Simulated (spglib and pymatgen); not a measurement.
## ScGaPd: a form to analyse

The cell below is in an arbitrary setting: basis, origin, orientation and order of atoms are not standard.

```
ScGaPd
1.0
   -5.87355     2.39128    -4.51191
   -8.19647     7.01684     0.96356
    6.18205     0.91334     1.85111
Ga Pd Sc
4 4 4
Cartesian
 -5.09569   7.72203  -0.42866
 -1.28292   5.59528   0.77246
 -0.65590   1.57402  -0.74872
 -3.70829   3.81311  -1.72215
 -1.17956   3.99109  -1.20792
 -5.11915   5.22413  -0.13329
  2.99742   2.30938   0.58816
 -7.44151   7.17984  -1.37403
 -5.56916   5.63944  -3.07007
 -9.54944   9.16528  -2.55297
-12.86505   9.15581  -2.94916
 -8.88477   5.62997  -3.46625
```

### Question
What is the symmetry of this crystal? Give space group, standard cell and sites.

### Answer
Orthorhombic, point group mmm, Pearson symbol oP12; the primitive cell holds 12 atoms. Sites, in one of the equivalent choices of origin:

Space group Pnma (No. 62); a = 6.518 Å, b = 4.254 Å, c = 7.535 Å, α = β = γ = 90.00°

| atom | site | symmetry | x | y | z |
|---|---|---|---|---|---|
| Sc | 4c | .m. | 0.0095 | 0.2500 | 0.7017 |
| Ga | 4c | .m. | 0.2808 | 0.2500 | 0.3933 |
| Pd | 4c | .m. | 0.1750 | 0.2500 | 0.0674 |

The structure is the DFT-relaxed one (GGA, GGA+U or r2SCAN) of Materials Project entry mp-1095544. By spglib and pymatgen, symprec 0.01 Å.
